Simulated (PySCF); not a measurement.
Gas-phase reaction: 2 GaNH2 + H2 ⇌ 2 GaH + 2 NH2

Energies from PySCF, thermal terms from the rigid-rotor harmonic-oscillator model, ideal gas at 1 bar. † marks an energy on the PBE0/def2-TZVP geometry and frequencies. MP2 and CCSD(T) freeze the core. Open shells (unrestricted): NH2 (multiplicity 2); the rest are closed-shell singlets. Ga: all electrons, no relativistic terms. GaNH2, GaH: computed as isolated molecules; such fragments, hydroxides, amides, oligomers or adducts are transient or little studied in the gas. MP2 isn't extrapolated to the basis-set limit; its ΔH°(298 K) is 622.0 kJ in def2-SVP and 654.8 kJ in def2-TZVPP. CCSD(T) isn't extrapolated to the basis-set limit; its ΔH°(298 K) is 569.1 kJ in def2-SVP and 594.0 kJ in def2-TZVPP. The harmonic model lacks anharmonicity and excited electronic states, which grow with temperature; levels with a mode under 35 cm⁻¹ are left out.

ΔH° and ΔS° at 298 K: CCSD(T)/def2-TZVPP† 594 kJ, 156 J/K; MP2/def2-SVP† 622 kJ, 156 J/K; PBE0/def2-SVP† 593 kJ, 156 J/K; r2SCAN/def2-TZVP† 594 kJ, 156 J/K.

### Question
With the heat capacities included, give log10 K (1 bar) at 500, 800, 1200, 1600, 1800 K from CCSD(T)/def2-TZVPP†, MP2/def2-SVP†, PBE0/def2-SVP†, r2SCAN/def2-TZVP†.

### Answer
| T (K) | CCSD(T)/def2-TZVPP† | MP2/def2-SVP† | PBE0/def2-SVP† | r2SCAN/def2-TZVP† |
|---|---|---|---|---|
| 500 | -54.0 | -56.9 | -53.8 | -53.9 |
| 800 | -30.8 | -32.6 | -30.7 | -30.8 |
| 1200 | -18.0 | -19.2 | -17.9 | -18.0 |
| 1600 | -11.6 | -12.5 | -11.6 | -11.6 |
| 1800 | -9.5 | -10.3 | -9.5 | -9.5 |
